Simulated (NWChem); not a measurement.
Isomers of C$_{2}$H$_{5}$N$_{3}$Si, each optimised at B3LYP/6-31G* with NWChem, gas phase unless a solvent is named. Flexible species stand in one conformer each, which need not be the lowest. Pople sets run with spherical d functions. Relative energies count from the lowest isomer at each level and are electronic, without zero-point energy, on those geometries.

A: N#C/N=C\[SiH2]N
B: N#C/C=N/[SiH2]N
C: N[SiH]1N=CC=N1
D: N[Si@H]1C=NC=N1

```json
[
 {"quantity": "relative energy, B3LYP/6-31G* (kcal/mol)", "A": "31.0", "B": "15.5", "C": "0.0", "D": "12.5"},
 {"quantity": "relative energy, B3LYP/def2-TZVP (kcal/mol)", "A": "31.8", "B": "14.3", "C": "0.0", "D": "13.4"},
 {"quantity": "dipole (D), B3LYP/6-31G*", "A": "3.59", "B": "3.79", "C": "1.40", "D": "2.42"},
 {"quantity": "orbital gap (eV), B3LYP/6-31G*", "A": "4.58", "B": "5.12", "C": "4.84", "D": "4.65"},
 {"quantity": "highest harmonic frequency (cm⁻¹), B3LYP/6-31G*", "A": "3646", "B": "3655", "C": "3665", "D": "3649"}
]
```
